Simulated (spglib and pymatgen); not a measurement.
## Li6Br3N: one structure

Space group P2₁/c (No. 14); a = 6.1895 Å, b = 6.3138 Å, c = 10.8452 Å, α = 90.00°, β = 124.44°, γ = 90.00°

| atom | site | symmetry | x | y | z |
|---|---|---|---|---|---|
| Li | 4e | 1 | 0.2989 | 0.0706 | 0.1974 |
| Li | 4e | 1 | 0.7848 | 0.1689 | 0.0355 |
| Li | 4e | 1 | 0.0860 | 0.2658 | 0.4215 |
| Br | 4e | 1 | 0.2495 | 0.4794 | 0.2575 |
| Br | 2d | -1 | 0.5000 | 0.0000 | 0.5000 |
| N | 2a | -1 | 0.0000 | 0.0000 | 0.0000 |

Task: Which lines does a powder of this crystal give with Cu Kα radiation (λ = 1.54184 Å)?

Result: Simulated powder pattern, Cu Kα, λ = 1.54184 Å (kinematic, ideal powder, no thermal factors, no anomalous dispersion; the 30 strongest lines at most, above 1 %, up to 2θ = 90°):

```csv
2θ (°),I/Imax (%),hkl
17.19,13,(011)
17.37,8.5,(100)
17.48,15,(-1 0 2)
19.85,6.5,(002)
20.09,12,(-1 1 1)
28.27,48,(020)
28.33,100,(111)
28.46,98,(-1 1 3)
28.85,46,(-2 0 2)
33.23,9.2,(013)
33.37,6.4,(120)
33.72,7.8,(-2 1 1)
40.34,20,(004)
40.83,40,(-2 2 2)
44.71,6.3,(-2 1 5)
49.98,20,(024)
50.08,17,(131)
50.16,19,(-1 3 3)
50.19,11,(202)
50.51,7.9,(-2 0 6)
50.72,19,(-3 1 1)
50.96,20,(-3 1 5)
58.60,12,(222)
58.89,12,(-2 2 6)
66.05,8.5,(115)
66.26,8.2,(-1 1 7)
66.50,7.1,(-2 4 2)
66.76,8.0,(-3 3 1)
66.96,7.3,(-3 3 5)
67.40,7.4,(-4 2 4)
```

Coordinates from mp-569085 of the Materials Project (computed, not measured). Worked out with spglib and pymatgen to 0.01 Å.
